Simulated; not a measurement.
CCl2F2, triplet, at the geometry of the source list (a higher spin typed on purpose: for a closed-shell molecule this is an excited state). Base run: CAM-B3LYP/6-31G.

Geometry (Å):
```xyz
5

F     -0.0637    -0.9259    -1.0221
C     -0.0073    -0.0800     0.0041
F     -0.0946    -0.8135     1.1114
Cl    -1.3730     1.0408    -0.0747
Cl     1.5387     0.7786    -0.0187
```
Charge 0, spin multiplicity 3.
Orbitals are unrestricted.
All else is at the program's defaults.
Base energy -1157.73604 Eh.

Variants of this job, named by their change:

| change | ΔE vs base (mEh) |
|---|---|
| base | 0.000 |
| final_grid = 14, 28, 59 | 0.000 |
| point_charge = charge:-1.0 position_ang:2.5955, 1.5294, 3.6395 | -4.252 |
| final_grid = 4, 8, 17 | 0.245 |
| final_grid = 10, 20, 41 | 0.000 |
| accuracy = high | -0.003 |
| forces = on | 0.000 |
| point_charge = charge:0.5 position_ang:1.4819, -4.3677, 1.0238 | -1.551 |
| point_charge = charge:1.0 position_ang:4.0477, 2.1502, 1.1464 | -13.050 |
| lower_state_search = off | 0.000 |
| fitting.mean_field = def2-universal-JKFIT | -0.033 |
